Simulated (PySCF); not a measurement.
Gas-phase reaction: H₂S ⇌ S + 2 H

Energies from PySCF, thermal terms from the rigid-rotor harmonic-oscillator model, ideal gas at 1 bar. Table values come from the NASA 1993 polynomials. † marks an energy on the PBE0/def2-TZVP geometry and frequencies; other levels use their own. MP2 and CCSD(T) freeze the core. 6-31G* has spherical d functions here. Open shells (unrestricted): S (multiplicity 3, electronic degeneracy 9), H (multiplicity 2); the rest are closed-shell singlets. Spin-orbit splitting is ignored; it lowers the true energy and changes the entropy of S. B3LYP is the form with VWN-RPA correlation. MP2 isn't extrapolated to the basis-set limit; its ΔH°(298 K) is 658.0 kJ in def2-SVP and 705.5 kJ in def2-TZVPP. CCSD(T) isn't extrapolated to the basis-set limit; its ΔH°(298 K) is 674.8 kJ in def2-SVP and 716.3 kJ in def2-TZVPP. The harmonic model lacks anharmonicity and excited electronic states, which grow with temperature; levels with a mode under 35 cm⁻¹ are left out.

```json
[
 {"level": "table", "ΔH°(298 K), kJ": "733.5", "minus table": "-", "ΔG°(1400 K), kJ": "438.0"},
 {"level": "B3LYP/6-31G*", "ΔH°(298 K), kJ": "704.1", "minus table": "-29.4", "ΔG°(1400 K), kJ": "406.7"},
 {"level": "BLYP/def2-TZVP†", "ΔH°(298 K), kJ": "721.6", "minus table": "-11.9", "ΔG°(1400 K), kJ": "424.2"},
 {"level": "CCSD(T)/def2-TZVPP†", "ΔH°(298 K), kJ": "716.3", "minus table": "-17.2", "ΔG°(1400 K), kJ": "418.9"},
 {"level": "HF/6-31G*", "ΔH°(298 K), kJ": "476.6", "minus table": "-256.9", "ΔG°(1400 K), kJ": "177.8"},
 {"level": "HF/def2-TZVP†", "ΔH°(298 K), kJ": "506.6", "minus table": "-226.9", "ΔG°(1400 K), kJ": "209.2"},
 {"level": "M06-2X/def2-TZVP†", "ΔH°(298 K), kJ": "726.4", "minus table": "-7.1", "ΔG°(1400 K), kJ": "428.9"},
 {"level": "MP2/def2-SVP†", "ΔH°(298 K), kJ": "658.0", "minus table": "-75.5", "ΔG°(1400 K), kJ": "360.5"},
 {"level": "PBE0/def2-TZVP", "ΔH°(298 K), kJ": "717.9", "minus table": "-15.6", "ΔG°(1400 K), kJ": "420.5"},
 {"level": "ωB97M-V/def2-TZVP†", "ΔH°(298 K), kJ": "738.4", "minus table": "4.9", "ΔG°(1400 K), kJ": "441.0"}
]
```
